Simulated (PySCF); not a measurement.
A structure optimised at B3LYP-D3(BJ)/def2-SVP, used in a PySCF frequency run:

```
In
O 1 2.0039
H 2 0.9679 1 110.54
O 1 2.0117 2 113.72 3 -0.39
H 4 0.9674 1 112.10 2 -171.68
N 1 2.0463 2 120.23 3 -173.77
H 6 1.0204 1 113.86 2 -146.85
H 6 1.0207 7 107.57 1 -125.01
```
Charge 0, spin multiplicity 1.

**Question.** Write its SMILES and formula.

**Answer.** [NH2][In]([OH])[OH], H4InNO2

**Question.** What are its rotational constants (standard atomic weights)?

**Answer.** 5.0331, 4.4239, 2.3645 GHz
